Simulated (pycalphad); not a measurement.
## Effect of Al content in Cu-Al

Computed with pycalphad from the COST 507 light-alloy database (1999), at 1 atm. The database dates from 1999; later assessments differ in places, in temperatures and in the compounds included. Phase fractions are per mole of atoms. Kinetics are ignored, which matters at the lower temperatures.

```tsv
alloy	liquidus (°C)	first solid	solidus (°C)	phases at 307 °C
Cu-1.55Al (at.%)	1085	FCC_A1	1085	FCC_A1 1.00
Cu-3.1Al (at.%)	1085	FCC_A1	1085	FCC_A1 1.00
Cu-6.2Al (at.%)	…	FCC_A1	…	FCC_A1 1.00
Cu-9.3Al (at.%)	1076	FCC_A1	1074	FCC_A1 1.00
```

Problem. Some entries are withheld; supply them.

Solution. 
- Cu-6.2Al (at.%), liquidus (°C): 1083
- Cu-6.2Al (at.%), solidus (°C): 1082

FCC_A1 is fcc.
